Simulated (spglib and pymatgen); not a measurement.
## NdBi₂BrO₄ structure problem

This cell was written in a non-standard basis with a shifted origin.

```
NdBi2BrO4
1.0
   -3.43636    -2.74095    -3.51385
    0.14380    -3.47219    -1.93842
   -4.08842    -4.25389     7.31648
Bi Br Nd O
2 1 1 4
Cartesian
 -2.55001  -3.11031   1.58677
 -4.40844  -5.04396   4.91255
 -5.19740  -5.44761   1.49273
 -3.15319  -3.32066  -2.16551
 -6.52975  -8.64479   3.03651
 -3.72125  -5.72262  -1.98947
 -4.81157  -7.27431   4.79344
 -2.00307  -4.35214  -0.23254
```

Question: Reduce this cell to its standard setting and name the space group.

Answer: Tetragonal, point group 4/mmm, Pearson symbol tP8; the primitive cell holds 8 atoms. Sites, in one of the equivalent choices of origin:

Space group P4/mmm (No. 123); a = b = 3.9792 Å, c = 9.3990 Å, α = β = γ = 90.00°

```json
[
 {"atom": "Nd", "site": "1a", "symmetry": "4/mmm", "x": "0.0000", "y": "0.0000", "z": "0.0000"},
 {"atom": "Bi", "site": "2h", "symmetry": "4mm", "x": "0.5000", "y": "0.5000", "z": "0.2727"},
 {"atom": "Br", "site": "1b", "symmetry": "4/mmm", "x": "0.0000", "y": "0.0000", "z": "0.5000"},
 {"atom": "O", "site": "4i", "symmetry": "2mm.", "x": "0.0000", "y": "0.5000", "z": "0.1565"}
]
```

Coordinates from mp-553242 of the Materials Project (computed, not measured). By spglib and pymatgen, symprec 0.01 Å.
